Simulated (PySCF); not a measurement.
Gas-phase reaction: WCl6 + 2 O → WO2Cl2 + 2 Cl2

Computed with PySCF (xtb for GFN2) and rigid-rotor harmonic-oscillator thermochemistry at 1 bar. † marks an energy on the PBE0/def2-TZVP geometry and frequencies; other levels use their own. Open shells (unrestricted): O (multiplicity 3, electronic degeneracy 9); the rest are closed-shell singlets. GFN2 has no spin-polarisation term. Spin-orbit splitting is ignored; it lowers the true energy and changes the entropy of O. B3LYP is the form with VWN-RPA correlation. W: scalar-relativistic def2 core potential, no spin-orbit coupling. The harmonic model lacks anharmonicity and excited electronic states, which grow with temperature; levels with a mode under 35 cm⁻¹ are left out. Soft modes under 120 cm⁻¹ make the harmonic entropy rough for WCl6, WO2Cl2.

ΔH° and ΔS° at 298 K: B3LYP/def2-TZVP† -645 kJ, 47 J/K; BLYP/def2-TZVP† -699 kJ, 47 J/K; GFN2-xTB -1002 kJ, 34 J/K.

Question: With the heat capacities included, give log10 K (1 bar) at 500, 600, 1000, 1800, 2000 K from B3LYP/def2-TZVP†, BLYP/def2-TZVP†, GFN2-xTB.

Answer: 
```csv
T (K),B3LYP/def2-TZVP†,BLYP/def2-TZVP†,GFN2-xTB
500,69.7,75.3,106.3
600,58.3,63.0,88.7
1000,35.4,38.2,53.4
1800,19.9,21.5,29.6
2000,17.9,19.3,26.6
```
